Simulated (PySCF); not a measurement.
Gas-phase reaction: Si(NH2)4 ⇌ H2SiNH + 2 NH + NH3

Method: PySCF energies (xtb for GFN2) plus ideal-gas RRHO corrections (1 bar). † marks an energy on the PBE0/def2-TZVP geometry and frequencies; other levels use their own. 6-31G* has spherical d functions here. Open shells (unrestricted): NH (multiplicity 3); the rest are closed-shell singlets. GFN2 has no spin-polarisation term. Si(NH2)4, H2SiNH: computed as isolated molecules; such fragments, hydroxides, amides, oligomers or adducts are transient or little studied in the gas.

HF/def2-TZVP† gives ΔH°(298 K) = 864 kJ.

**Question.** What do GFN2-xTB, HF/6-31G*, ωB97M-V/def2-TZVP† give?

**Answer.** GFN2-xTB: 1376 kJ; HF/6-31G*: 825 kJ; ωB97M-V/def2-TZVP†: 1213 kJ. For scale, ΔH°(298 K) is 864 kJ at this level, 1213 kJ at ωB97M-V/def2-TZVP†, and runs from 825 to 1419 kJ over the 18 levels computed.
